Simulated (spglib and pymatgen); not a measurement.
Space group P6₃/mmc (No. 194); a = b = 5.9954 Å, c = 14.8692 Å, α = β = 90.00°, γ = 120.00°

```tsv
atom	site	symmetry	x	y	z
Ba	2b	-6m2	0.0000	0.0000	0.2500
Ba	4f	3m.	0.6667	0.3333	0.0969
Sm	2a	-3m.	0.0000	0.0000	0.0000
Ir	4f	3m.	0.3333	0.6667	0.1653
O	6h	mm2	0.0185	0.5092	0.2500
O	12k	.m.	0.1781	0.3561	0.0888
```

Problem. Do the factor-group analysis of the Γ-point phonons.

Solution. Point group 6/mmm, 30 atoms in the primitive cell, 90 modes. Γ = 5A1g + 2A2g + 6B1g + B2g + 6E1g + 8E2g + A1u + 7A2u + 2B1u + 6B2u + 9E1u + 7E2u. Acoustic: A2u + E1u. IR active: 6A2u + 8E1u. Raman active: 5A1g + 6E1g + 8E2g. Silent: 2A2g + 6B1g + B2g + A1u + 2B1u + 6B2u + 7E2u. (Labels as in phonopy's character tables, standard setting.)

Coordinates from mp-1205402 of the Materials Project (computed, not measured). By spglib and pymatgen, symprec 0.01 Å.
